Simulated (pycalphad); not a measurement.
An equivalent pycalphad script:

```python
from pycalphad import Database, equilibrium, calculate, variables as v
import numpy as np
db = Database('COST507.tdb')
comps = ['TA', 'AL', 'VA']
phases = ['AL3M_D022', 'AL3TA2_H', 'AL3TA2_L', 'BCC_A2', 'FCC_A1', 'LIQUID', 'SIGMA']
eq = equilibrium(db, comps, phases, {v.X('AL'): 0.0104, v.T: np.arange(3050, 499, -100), v.P: 101325, v.N: 1}, output=['HM', 'SM'])
```

Source of the numbers: pycalphad with the COST 507 light-alloy database (1999); pressure 1 atm. No gas phase is included, though pure Al would boil below 2777 °C. The database dates from 1999; later assessments differ in places, in temperatures and in the compounds included. Amounts are mole fractions of atoms.

Results at three of the temperatures:

```
T = 2450.00 K, P = 101325 Pa, N = 1 mol of atoms
G = -183883 J/mol, H = 62055 J/mol, S = 100.38 J/(mol K)  (SER reference)
chemical potentials (J/mol): Ta -183212, Al -247729
phase             fraction      x(Ta)      x(Al)
BCC_A2              1.0000     0.9896     0.0104
```

```
T = 1950.00 K, P = 101325 Pa, N = 1 mol of atoms
G = -135477 J/mol, H = 46012 J/mol, S = 93.07 J/(mol K)  (SER reference)
chemical potentials (J/mol): Ta -134827, Al -197362
phase             fraction      x(Ta)      x(Al)
BCC_A2              1.0000     0.9896     0.0104
```

```
T = 950.00 K, P = 101325 Pa, N = 1 mol of atoms
G = -51784 J/mol, H = 16755 J/mol, S = 72.15 J/(mol K)  (SER reference)
chemical potentials (J/mol): Ta -51167, Al -110468
phase             fraction      x(Ta)      x(Al)
BCC_A2              1.0000     0.9896     0.0104
```

Changes of the phase set, refined by bisection:

```
T (°C)  phases above    phases below
------  ------------  --------------
660.8         BCC_A2  BCC_A2 + SIGMA
```

Database names, with the compositions (at.%) that they take in these runs: SIGMA: Ta 73 Al 27. BCC_A2 is bcc.
